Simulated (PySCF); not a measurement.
Gas-phase reaction: 2 H2SiO = Si2O2 + 2 H2

Computed with PySCF and rigid-rotor harmonic-oscillator thermochemistry at 1 bar. † marks an energy on the PBE0/def2-TZVP geometry and frequencies; other levels use their own. MP2 and CCSD(T) freeze the core. 6-31G* has spherical d functions here. All species are closed-shell singlets. H2SiO, Si2O2: computed as isolated molecules; such fragments, hydroxides, amides, oligomers or adducts are transient or little studied in the gas. MP2 isn't extrapolated to the basis-set limit. CCSD(T) isn't extrapolated to the basis-set limit. Warning, large T1 diagnostic: H2SiO (CCSD(T)/def2-SVP†, CCSD(T)/def2-TZVPP†).

```csv
level,"ΔH°(298 K), kJ"
BLYP/def2-TZVP†,?
CCSD(T)/def2-SVP†,?
CCSD(T)/def2-TZVPP†,-213
HF/6-31G*,?
HF/def2-TZVP†,-218
M06-2X/def2-TZVP†,-254
MP2/def2-SVP†,?
PBE/def2-SVP,-180
ωB97M-V/def2-TZVP†,-238
ωB97X-V/def2-TZVP†,-207
```

Some entries are withheld; supply them.


- BLYP/def2-TZVP†, ΔH°(298 K), kJ: -186
- CCSD(T)/def2-SVP†, ΔH°(298 K), kJ: -193
- HF/6-31G*, ΔH°(298 K), kJ: -224
- MP2/def2-SVP†, ΔH°(298 K), kJ: -176
